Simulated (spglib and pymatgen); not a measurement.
## WOF₃ structure problem

WOF3: orthorhombic, a = 4.9704 Å, b = 5.5478 Å, c = 9.1645 Å, α = 90.00°, β = 90.00°, γ = 90.00°.

Task: Give the spacings of the planes (3 2 -2) and (3 0 -2) and the angle between them.

Result: d(3 2 -2) = 1.358 Å, d(3 0 -2) = 1.558 Å, angle between normals 29.3°; both lie in the zone [-2 0 -3].

Task: Give the spacings of the planes (130) and (2 3 -1) and the angle between them.

Result: d(130) = 1.733 Å, d(2 3 -1) = 1.465 Å, angle between normals 18.6°; both lie in the zone [-3 1 -3].

Task: Give the spacings of the planes (3 3 -2) and (2 -1 -1) and the angle between them.

Result: d(3 3 -2) = 1.192 Å, d(2 -1 -1) = 2.202 Å, angle between normals 63.6°; both lie in the zone [-5 -1 -9].

The structure is the DFT-relaxed one (GGA, GGA+U or r2SCAN) of Materials Project entry mp-753398. By spglib and pymatgen, symprec 0.01 Å.
